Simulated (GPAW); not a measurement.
```
CELL_PARAMETERS angstrom
      2.93221     0.00000     0.00000
     -1.46610     2.53937     0.00000
      0.00000     0.00000    16.96130
ATOMIC_POSITIONS crystal
  Ti 0.33815 0.66422 0.29239
  Ti 0.65320 0.30463 0.42844
  Ti 0.33473 0.67993 0.57236
  Ti 0.67392 0.35121 0.70681
```

Method: PBE, GPAW PAW datasets PBE (gpaw-data 1.0.1) (plane waves; GPAW).

The set-up and first iterations of a GPAW log for the (001) slab of Ti (cut from a parent of space group no. 194; 4 atoms in the cell):

```
Input parameters:
  convergence: {forces: 0.001}
  kpts: [9 9 1]
  maxiter: 150
  mode: {ecut: 850,
         name: pw}
  nbands: -10
  occupations: {name: methfessel-paxton,
                order: 0,
                width: 0.272}
  symmetry: {symmorphic: False,
             tolerance: 0.0005}
  xc: PBE

species:
  Ti:
    name: Titanium
    Z: 22.0
    valence: 12
    core: 10
    charge: 0.0
    file: Ti.PBE.gz

    # Using partial waves for Ti as LCAO basis

Reference energy: -92896.057127  # eV

Spin-paired calculation

Convergence criteria:
 Maximum [total energy] change in last 3 cyles: 0.0005 eV / valence electron
 Maximum integral of absolute [dens]ity change: 0.0001 electrons / valence electron
 Maximum integral of absolute [eigenst]ate change: 4e-08 eV^2 / valence electron
 Maximum change in the atomic [forces] across last 2 cycles: 0.001 eV/Ang OR
Maximum error relative to the maximum force is below inf
   [... lines left out ...]

Eigensolver

Densities:
  Coarse grid: 20*20*120 grid
  Fine grid: 40*40*240 grid
  Total Charge: 0.000000

Density mixing:
  Method: separate
  Backend: pulay
  Linear mixing parameter: 0.05
  old densities: 5
  Damping of long wavelength oscillations: 50

Hamiltonian:
  XC and Coulomb potentials evaluated on a 40*40*240 grid
  External potential:
    NoExternalPotential

XC parameters: PBE with 2 nearest neighbor stencil

Number of atoms: 4
Number of atomic orbitals: 52
Number of bands in calculation: 34
Number of valence electrons: 48
Bands to converge: occupied

Density initialized from atomic densities
  34 bands from LCAO basis set

Atomic positions and initial magnetic moments

Positions:
   0 Ti     0.017694    1.686710    4.959264    ( 0.0000,  0.0000,  0.0000)
   1 Ti     1.468695    0.773577    7.266899    ( 0.0000,  0.0000,  0.0000)
   2 Ti    -0.015340    1.726584    9.708038    ( 0.0000,  0.0000,  0.0000)
   3 Ti     1.461155    0.891858   11.988501    ( 0.0000,  0.0000,  0.0000)

Unit cell:
           periodic     x           y           z      points  spacing
  1. axis:    yes    2.932207    0.000000    0.000000    20     0.1270
  2. axis:    yes   -1.466104    2.539366    0.000000    20     0.1270
  3. axis:    yes    0.000000    0.000000   16.961300   120     0.1413

  Lengths:   2.932207   2.932207  16.961300
  Angles:   90.000000  90.000000 120.000006

Effective grid spacing dv^(1/3) = 0.1381
     iter     time        total  log10-change:
                         energy   eigst   dens  force
iter:   1 --:--:--   -27.230583
iter:   2 --:--:--   -27.126825   -0.42  -1.13
iter:   3 --:--:--   -25.922113   -1.65  -1.14
iter:   4 --:--:--   -25.854528   -1.96  -1.28
iter:   5 --:--:--   -25.372960   -1.15  -1.28
iter:   6 --:--:--   -24.989987   -1.13  -1.38
iter:   7 --:--:--   -24.931927   -1.09  -1.62
iter:   8 --:--:--   -24.978929   -1.38  -1.90
iter:   9 --:--:--   -24.954450   -2.41  -2.14
iter:  10 --:--:--   -24.934548   -1.85  -2.23
iter:  11 --:--:--   -24.938646c  -2.32  -2.31
iter:  12 --:--:--   -24.934093c  -3.45  -2.46
iter:  13 --:--:--   -24.935495c  -2.37  -2.61
iter:  14 --:--:--   -24.932103c  -3.63  -2.65
iter:  15 --:--:--   -24.936458c  -2.57  -2.81
```

### Question
How does the run end?

### Answer
The run converged in 40 iterations. Its thresholds were met; that alone does not show that basis and mesh suffice. It ends on: free energy E − TS (from the program's reference atoms) -25.0787 eV; Fermi level (on the code's own zero) 2.91 eV; pressure averaged over the cell with its vacuum -2.05 GPa; largest force (vector length) 0.436 eV/Å. The log goes on:

```
   [... 7 lines left out ...]
iter:  23 --:--:--   -24.931494c  -5.65  -3.39
iter:  24 --:--:--   -24.931547c  -5.27  -3.47
iter:  25 --:--:--   -24.931591c  -5.29  -3.48
   [... lines left out ...]
iter:  27 --:--:--   -24.931620c  -5.96  -4.07c
iter:  28 --:--:--   -24.931569c  -5.97  -4.11c
iter:  29 --:--:--   -24.931569c  -6.60  -4.26c
iter:  30 --:--:--   -24.931569c  -7.14  -4.28c
iter:  31 --:--:--   -24.931574c  -7.54c -4.22c
iter:  32 --:--:--   -24.931586c  -7.07  -4.28c
iter:  33 --:--:--   -24.931593c  -7.08  -4.38c
iter:  34 --:--:--   -24.931591c  -7.66c -4.47c -2.17
iter:  35 --:--:--   -24.931585c  -7.61c -4.59c -2.68
iter:  36 --:--:--   -24.931586c  -8.00c -4.68c -2.38
iter:  37 --:--:--   -24.931583c  -7.97c -4.45c -2.36
iter:  38 --:--:--   -24.931577c  -7.54c -4.61c -2.69
iter:  39 --:--:--   -24.931576c  -7.83c -4.84c -2.73
iter:  40 --:--:--   -24.931580c  -8.25c -4.91c -3.21c
Converged after 40 iterations.

Dipole moment: (0.013077, -0.010992, 0.000520) |e|*Ang

Energy contributions relative to reference atoms: (reference = -92896.057127)

Kinetic:        +16.643022
Potential:      -16.858487
External:        +0.000000
XC:             -24.624728
Entropy (-ST):   -0.294196
Local:           +0.055711
SIC:             +0.000000
--------------------------
Free energy:    -25.078678
Extrapolated:   -24.931580

Showing only first 2 kpts
 Kpt  Band  Eigenvalues  Occupancy
  0    22      3.27896    0.05627
  0    23      3.35401    0.02150
  0    24      3.62566    0.00021
  0    25      3.63032    0.00019

  1    22      3.01965    0.57497
  1    23      3.22222    0.10654
  1    24      3.35844    0.02022
  1    25      3.42186    0.00800

Fermi level: 2.91180

No gap
No difference between direct/indirect transitions
Energy (eV): -24.93158

Forces in eV/Ang:
  0 Ti   -0.01495   -0.05016    0.43313
  1 Ti    0.00769    0.08759   -0.34840
  2 Ti    0.01528   -0.01161    0.27329
  3 Ti   -0.00802   -0.02583   -0.35719

Stress tensor:
     0.012793    -0.000145    -0.000269
    -0.000145     0.008755     0.000275
    -0.000269     0.000275     0.016787
Stress (GPa, Voigt): [ 2.0497  1.4027  2.6896  0.0441 -0.0431 -0.0232]
```

For comparison: a first run was changed to give this one (atoms moved at random), and from it to this one the free energy goes down by 5.9 meV/atom and the largest force goes from 0.618 to 0.436 eV/Å.

The starting cell comes from a database of computed structures (which also holds hypothetical and non-ambient phases and stackings), without a prior relaxation at this level. The slab is cut from that crystal, and its faces are unrelaxed. Its lattice was rescaled in the plane by a random factor within 2.5 % of one. For this run, on top of that: atoms moved at random. Spin polarisation is off.

The run was DFT PBE, plane waves, GPAW PAW datasets PBE (gpaw-data 1.0.1). Main settings of its input:

```
setting                          value
-------------------  -----------------
mode                                pw
ecut                            850 eV
xc                                 PBE
kpts                             9 9 1
mesh shift (steps)               0 0 0
occupations.name     methfessel-paxton
occupations.width             0.272 eV
occupations.order                    0
nbands                             -10
convergence.forces          0.001 eV/Å
symmetry.symmorphic              false
symmetry.tolerance              0.0005
```
